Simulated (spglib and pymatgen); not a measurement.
Pr₃SbO₇: a form to analyse

```
Pr3SbO7
1.0
    5.51471    -3.79260     0.00000
    5.51471     3.79260     0.00000
    0.00000     0.00000     7.70827
Pr Sb O
6 2 14
Direct
  0.06850   0.47880   0.75000
  0.93150   0.52120   0.25000
  0.47880   0.06850   0.25000
  0.52120   0.93150   0.75000
  0.00000   0.00000   0.50000
  0.00000   0.00000   0.00000
  0.50000   0.50000   0.50000
  0.50000   0.50000   0.00000
  0.42215   0.57785   0.75000
  0.57785   0.42215   0.25000
  0.88981   0.84725   0.75000
  0.11019   0.15275   0.25000
  0.84725   0.88981   0.25000
  0.15275   0.11019   0.75000
  0.80985   0.44049   0.96556
  0.19015   0.55951   0.03444
  0.19015   0.55951   0.46556
  0.80985   0.44049   0.53444
  0.44049   0.80985   0.03444
  0.55951   0.19015   0.96556
  0.55951   0.19015   0.53444
  0.44049   0.80985   0.46556
```

### Question
Determine the space group and list the independent atoms.

### Answer
Orthorhombic, point group mmm, Pearson symbol oS44; the primitive cell holds 22 atoms. Sites, in one of the equivalent choices of origin:

Space group Cmcm (No. 63); a = 11.029 Å, b = 7.585 Å, c = 7.708 Å, α = 90.00°, β = 90.00°, γ = 90.00°

| atom | site | symmetry | x | y | z |
|---|---|---|---|---|---|
| Pr | 8g | ..m | 0.2264 | 0.2949 | 0.2500 |
| Pr | 4a | 2/m.. | 0.0000 | 0.0000 | 0.0000 |
| Sb | 4b | 2/m.. | 0.0000 | 0.5000 | 0.0000 |
| O | 4c | m2m | 0.0000 | 0.4222 | 0.2500 |
| O | 8g | ..m | 0.1315 | 0.0213 | 0.2500 |
| O | 16h | 1 | 0.3748 | 0.1847 | 0.0344 |

Structure: Materials Project mp-5448, relaxed with DFT. Worked out with spglib and pymatgen to 0.01 Å.
